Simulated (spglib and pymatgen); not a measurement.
Simulated powder pattern, Co Kα, λ = 1.79026 Å (kinematic, ideal powder, no thermal factors, no anomalous dispersion; the 14 strongest lines at most, above 1 %, up to 2θ = 90°):

```tsv
2θ (°)	I/Imax (%)
22.84	22
32.52	100
40.12	36
46.66	42
52.56	11
58.03	39
68.12	26
72.89	6.0
77.54	17
82.10	12
86.62	8.9
```

Question: Pick the candidate that matches the pattern.
(A) CaWF6, R-3, hexagonal axes (No. 148), a = b = 5.6463 Å, c = 14.9629 Å, α = β = 90.00°, γ = 120.00°
(B) CsCdF3, Pm-3m (No. 221), a = b = c = 4.4868 Å, α = β = γ = 90.00°
(C) CsCaF3, Pm-3m (No. 221), a = b = c = 4.5205 Å, α = β = γ = 90.00°
(D) Cs2CaF4, I4/mmm (No. 139), a = b = 4.4985 Å, c = 14.8330 Å, α = β = γ = 90.00°

Answer: C, CsCaF3, Pm-3m (No. 221), a = b = c = 4.5205 Å, α = β = γ = 90.00°

Other candidates: Cs2CaF4, DFT-relaxed, Materials Project mp-15157; CaWF6, DFT-relaxed, Materials Project mp-1395540; CsCdF3, DFT-relaxed, Materials Project mp-8399.

Coordinates from mp-7104 of the Materials Project (computed, not measured). By spglib and pymatgen, symprec 0.01 Å.
